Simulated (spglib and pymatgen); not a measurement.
Space group Fm-3m (No. 225); a = b = c = 12.186 Å, α = β = γ = 90.00°

```tsv
atom	site	symmetry	x	y	z
Tm	8c	-43m	0.2500	0.2500	0.2500
Tm	4b	m-3m	0.5000	0.5000	0.5000
Si	24e	4m.m	0.0000	0.0000	0.2328
Pd	32f	.3m	0.1170	0.1170	0.1170
Pd	48i	m.m2	0.1726	0.1726	0.5000
```

Question: Do the factor-group analysis of the Γ-point phonons.

Answer: Point group m-3m, 29 atoms in the primitive cell, 87 modes. Γ = 3A1g + A2g + 4Eg + 4T1g + 6T2g + 2A2u + 2Eu + 9T1u + 4T2u. Acoustic: T1u. IR active: 8T1u. Raman active: 3A1g + 4Eg + 6T2g. Silent: A2g + 4T1g + 2A2u + 2Eu + 4T2u. (Labels as in phonopy's character tables, standard setting.)

The structure is the DFT-relaxed one (GGA, GGA+U or r2SCAN) of Materials Project entry mp-1208056. (spglib and pymatgen; tolerance 0.01 Å.)
